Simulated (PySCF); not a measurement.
Gas-phase reaction: 2 SiHCl3 → 2 SiH + 3 Cl2

Computed with PySCF (xtb for GFN2) and rigid-rotor harmonic-oscillator thermochemistry at 1 bar. The comparison is the NASA 1993 polynomial table, which mixes measured and estimated data. † marks an energy on the PBE0/def2-TZVP geometry and frequencies; other levels use their own. CCSD(T) freezes the core. Open shells (unrestricted): SiH (multiplicity 2, electronic degeneracy 4); the rest are closed-shell singlets. GFN2 has no spin-polarisation term. Spin-orbit splitting is ignored; it lowers the true energy and changes the entropy of SiH. B3LYP is the form with VWN-RPA correlation. CCSD(T) isn't extrapolated to the basis-set limit; its ΔH°(298 K) is 1679.1 kJ in def2-SVP and 1704.4 kJ in def2-TZVPP. The harmonic model lacks anharmonicity and excited electronic states, which grow with temperature; levels with a mode under 35 cm⁻¹ are left out. The table's entry may be an old estimate for SiHCl3, SiH (not checked at source). Warning, large T1 diagnostic: SiH (CCSD(T)/def2-TZVPP†).

ΔH° and ΔS° at 298 K: table 1746 kJ, 438 J/K; B3LYP/def2-TZVP† 1636 kJ, 436 J/K; BLYP/def2-TZVP† 1566 kJ, 436 J/K; CCSD(T)/def2-TZVPP† 1704 kJ, 436 J/K; GFN2-xTB 1485 kJ, 422 J/K; M06-2X/def2-TZVP† 1726 kJ, 436 J/K.

Problem. With the heat capacities included, give log10 K at 800, 1000, 1600, 1800, 2500 K for each.

Solution. 
| T (K) | table | B3LYP/def2-TZVP† | BLYP/def2-TZVP† | CCSD(T)/def2-TZVPP† | GFN2-xTB | M06-2X/def2-TZVP† |
|---|---|---|---|---|---|---|
| 800 | -91.2 | -84.1 | -79.6 | -88.6 | -75.1 | -90.0 |
| 1000 | -68.4 | -62.9 | -59.2 | -66.4 | -55.9 | -67.5 |
| 1600 | -34.5 | -31.1 | -28.8 | -33.4 | -27.1 | -34.0 |
| 1800 | -28.3 | -25.3 | -23.3 | -27.3 | -21.8 | -27.9 |
| 2500 | -14.3 | -12.3 | -10.8 | -13.7 | -10.1 | -14.2 |
Ten kJ in ΔG° is worth 0.65 decades in K at 800 K and 0.21 at 2500 K. Holding ΔH° and ΔS° at their 298 K values would give -13.6 (table), -11.4 (B3LYP/def2-TZVP†), -9.9 (BLYP/def2-TZVP†) at 2500 K.
